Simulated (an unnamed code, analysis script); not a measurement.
```xyz
2
Lattice="12.000 0.000 0.000 0.000 12.000 0.000 0.000 0.000 2.642" Properties=species:S:1:pos:R:3 subject="Zigzag Fe chain, bond 2.202 Å: anisotropy, cost against accuracy" method="PBEsol, PAW set soft_1 (files made for PBE); spinors with self-consistent spin–orbit coupling, one run a direction (and 3 further levels or steps)" program="unnamed code and analysis script 1" settings_of_one_run="cutoff 420 eV, 1×1×70 k-mesh, Fermi-Dirac occupations, smearing width 0.1 eV, starting moments 2.41 -2.41 μB" notes="On Fe no. 1 the orbital moment’s part along the typed axis, for moments across, x, is parallel to the spin, 6.4 % of it; semilocal functionals tend to give orbital moments of 3d atoms too small. All of this holds for the antiferromagnetic order, the only one run; whether the real compound orders so is not tested. The cell was taken as built, with atoms unrelaxed. In doubt: the program’s search for lower states was switched off, so a lower magnetic state than those reached may exist." easy_direction_among_those_tried_spin_orbit_part="across, x" hardest_less_easiest_direction_mesh_1x1x70="1.72 meV a cell of 2 atoms" orbital_moment_of_fe_no_1_along_its_axis_moments_across_x="0.165 μB"
Fe    5.119    6.000    0.000
Fe    6.881    6.000    1.321
```

Measured cost of this study's runs, whether or not they are used above (unnamed code, Fe, 2 atoms, cutoff 420 eV), on shared hosts:

| run | level | k-mesh | hardware | runs | wall time |
| --- | --- | --- | --- | --- | --- |
| SCF | PBEsol, spin-polarised | 1×1×10 | 4 threads of Arm Neoverse V2 | 1 | 6 s |
| SCF, from a saved state | PBEsol, spin-polarised | 1×1×40 | 4 threads of Arm Neoverse V2 | 1 | 6.1 s |
| SCF | PBEsol, spin-orbit | 1×1×27 | 2 threads of Arm Neoverse V2 | 3 | 58 s to 1.7 min each |
| SCF | PBEsol, spin-orbit | 1×1×40 | 2 threads of Arm Neoverse V2 | 3 | 83 s to 3.2 min each |
| SCF and magnetic anisotropy, from a saved state | PBEsol, spin-polarised | 1×1×40 | 2 threads of Arm Neoverse V2 | 1 | 4.3 min |
| SCF | PBEsol, spin-orbit | 1×1×53 | 2 threads of Arm Neoverse V2 | 3 | 1.7 to 3.4 min each |
| SCF | PBEsol, spin-orbit | 1×1×70 | 2 threads of Arm Neoverse V2 | 3 | 2.7 to 5.5 min each |
| SCF (altered settings) | PBEsol, spin-orbit | 1×1×27 | 4 threads of Arm Neoverse V2 | 1 | 39 s |

Each time is that of one step. Some steps read the files of earlier runs, which need not all be listed here.

[Logs and program files are shortened in this print: banners, set-up blocks, solver, clock and traceback lines can be left out without a mark of their own.]

[Logs are printed without paths, hosts, clocks, repeated set-up lines and the standing remarks that a program may print on its own settings, such as how far it seeks lower states.]

[Hosts, paths, dates, database ids (printed as entryN), source tags and the programs' standing remarks are cut or masked in the printed files.]
